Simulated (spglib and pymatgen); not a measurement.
Space group I-42m (No. 121); a = 8.9398 Å, b = 8.9398 Å, c = 7.5055 Å, α = 90.00°, β = 90.00°, γ = 90.00°

```csv
atom,site,symmetry,x,y,z
Rb,4c,222.,0.0000,0.5000,0.0000
Sn,2b,-42m,0.0000,0.0000,0.5000
Hg,2a,-42m,0.0000,0.0000,0.0000
Te,8i,..m,0.3308,0.3308,0.2373
```

Question: Expand the sites to the full conventional cell.

Answer: 16 atoms, in fractional coordinates:

| atom | x | y | z |
|---|---|---|---|
| Rb | 0.0000 | 0.5000 | 0.0000 |
| Rb | 0.0000 | 0.5000 | 0.5000 |
| Rb | 0.5000 | 0.0000 | 0.0000 |
| Rb | 0.5000 | 0.0000 | 0.5000 |
| Sn | 0.0000 | 0.0000 | 0.5000 |
| Sn | 0.5000 | 0.5000 | 0.0000 |
| Hg | 0.0000 | 0.0000 | 0.0000 |
| Hg | 0.5000 | 0.5000 | 0.5000 |
| Te | 0.1692 | 0.1692 | 0.7373 |
| Te | 0.1692 | 0.8308 | 0.2627 |
| Te | 0.3308 | 0.3308 | 0.2373 |
| Te | 0.3308 | 0.6692 | 0.7627 |
| Te | 0.6692 | 0.3308 | 0.7627 |
| Te | 0.6692 | 0.6692 | 0.2373 |
| Te | 0.8308 | 0.1692 | 0.2627 |
| Te | 0.8308 | 0.8308 | 0.7373 |

The structure is the DFT-relaxed one (GGA, GGA+U or r2SCAN) of Materials Project entry mp-1080691. By spglib and pymatgen, symprec 0.01 Å.
